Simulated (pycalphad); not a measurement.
Source of the numbers: pycalphad with the COST 507 light-alloy database (1999); pressure 1 atm. These are 1990s assessments: newer ones move some temperatures and phases. Kinetics are ignored, which matters at the lower temperatures.

Cu-46.9Y (wt.%): equilibrium cooling sequence

| T (°C) | phases above | phases below |
|---|---|---|
| 850.7 | LIQUID | CU2Y_R + LIQUID |
| 839.7 | CU2Y_R + LIQUID | CU2Y_R + CUY |

Changes were sought between steps of 25 K, so a narrower field can be missed.

Database names, with the compositions (at.%) that they take in these runs: CU2Y_R: Cu 67 Y 33; CUY: Cu 50 Y 50.
